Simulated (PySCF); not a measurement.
Gas-phase reaction: 4 F + C₄H₈ (isobutene) = 2 CH₃CHF₂

Computed with PySCF and rigid-rotor harmonic-oscillator thermochemistry at 1 bar. † marks an energy on the PBE0/def2-TZVP geometry and frequencies; other levels use their own. 6-31G* has spherical d functions here. Open shells (unrestricted): F (multiplicity 2, electronic degeneracy 6); the rest are closed-shell singlets. Spin-orbit splitting is ignored; it lowers the true energy and changes the entropy of F. B3LYP is the form with VWN-RPA correlation. The harmonic model lacks anharmonicity and excited electronic states, which grow with temperature; levels with a mode under 35 cm⁻¹ are left out. Internal rotation in C₄H₈ (isobutene), CH₃CHF₂ is treated as a harmonic vibration of one conformer, which makes the entropy rough.

ΔH° and ΔS° at 298 K: B3LYP/6-31G* -1327 kJ, -370 J/K; B3LYP/def2-TZVP† -1292 kJ, -369 J/K; HF/def2-TZVP† -814 kJ, -369 J/K; PBE/def2-TZVP† -1389 kJ, -369 J/K; PBE0/def2-SVP† -1335 kJ, -369 J/K; PBE0/def2-TZVP -1302 kJ, -369 J/K.

Task: With the heat capacities included, give log10 K (1 bar) at 800, 1000, 1200, 1800, 2500 K from B3LYP/6-31G*, B3LYP/def2-TZVP†, HF/def2-TZVP†, PBE/def2-TZVP†, PBE0/def2-SVP†, PBE0/def2-TZVP.

Result: 
```
T (K)  B3LYP/6-31G*  B3LYP/def2-TZVP†  HF/def2-TZVP†  PBE/def2-TZVP†  PBE0/def2-SVP†  PBE0/def2-TZVP
-----  ------------  ----------------  -------------  --------------  --------------  --------------
800            66.8              64.5           33.3            70.9            67.4            65.2
1000           49.4              47.5           22.6            52.6            49.8            48.0
1200           37.7              36.1           15.3            40.4            38.1            36.6
1800           18.2              17.2            3.3            20.0            18.5            17.5
2500            7.3               6.5           -3.4             8.6             7.5             6.8
```
